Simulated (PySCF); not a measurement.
dichlorodifluoromethane (CCl₂F₂), SMILES FC(F)(Cl)Cl. Heavy atoms are numbered as in [F:1][C:2]([F:3])([Cl:4])[Cl:5].

Geometry optimised at B3LYP-D3(BJ)/def2-SVP.

Method: PBE0/pcSseg-1 run with PySCF.

GIAO shieldings, no solvent; atoms alike by connectivity are averaged. δ = σ(ref) − σ: ¹⁹F against CFCl3 (σ = 167.2 ppm); ¹³C against TMS (σ = 186.3 ppm); ³⁵Cl against HCl (σ = 945.9 ppm), references at their B3LYP-D3(BJ)/def2-TZVP geometries, non-relativistic (without spin–orbit terms, shifts of atoms bonded to Cl or Br come out too high).

| nucleus | atoms | count | δ (ppm) |
|---|---|---|---|
| ¹⁹F | F1 | 2 | -12.3 |
| ¹³C | C2 | 1 | 147.8 |
| ³⁵Cl | Cl4 | 2 | 480.1 |
